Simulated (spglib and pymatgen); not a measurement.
# AlH₂Pb₃OF₉ in P-1

```cif
data_H4Al2F18O2Pb6
_chemical_formula_sum 'Al2 H4 Pb6 O2 F18'
_space_group_name_H-M_alt 'P-1'
_space_group_IT_number 2
_space_group_name_Hall '-P 1'
_cell_length_a 5.72728
_cell_length_b 5.95259
_cell_length_c 12.91554
_cell_angle_alpha 98.760
_cell_angle_beta 94.055
_cell_angle_gamma 90.340
loop_
_atom_site_label
_atom_site_type_symbol
_atom_site_symmetry_multiplicity
_atom_site_Wyckoff_symbol
_atom_site_fract_x
_atom_site_fract_y
_atom_site_fract_z
_atom_site_occupancy
Al1 Al 2 i 0.20560 0.38250 0.69100 1
H1 H 2 i 0.40500 0.65690 0.43780 1
H2 H 2 i 0.17600 0.74290 0.49180 1
Pb1 Pb 2 i 0.30710 0.11580 0.36280 1
Pb2 Pb 2 i 0.76520 0.04930 0.11540 1
Pb3 Pb 2 i 0.27640 0.50540 0.11900 1
O1 O 2 i 0.65840 0.21760 0.51310 1
F1 F 2 i 0.04780 0.77260 0.27220 1
F2 F 2 i 0.73090 0.50520 0.16640 1
F3 F 2 i 0.14640 0.27710 0.55290 1
F4 F 2 i 0.51790 0.47950 0.33350 1
F5 F 2 i 0.38340 0.13230 0.71560 1
F6 F 2 i 0.03960 0.63900 0.68410 1
F7 F 2 i 0.50110 0.76000 0.00810 1
F8 F 2 i 0.00270 0.24520 0.99600 1
F9 F 2 i 0.29850 0.13460 0.17220 1
```

**Question.** How many optical modes are there at Γ, of which symmetry, and which show in IR and Raman spectra?

**Answer.** Point group -1, 32 atoms in the primitive cell, 96 modes. Γ = 48Ag + 48Au. Acoustic: 3Au. IR active: 45Au. Raman active: 48Ag. Silent: none. (Labels as in phonopy's character tables, standard setting.)

Coordinates from mp-1195722 of the Materials Project (computed, not measured). Analysis: spglib and pymatgen, 0.01 Å.
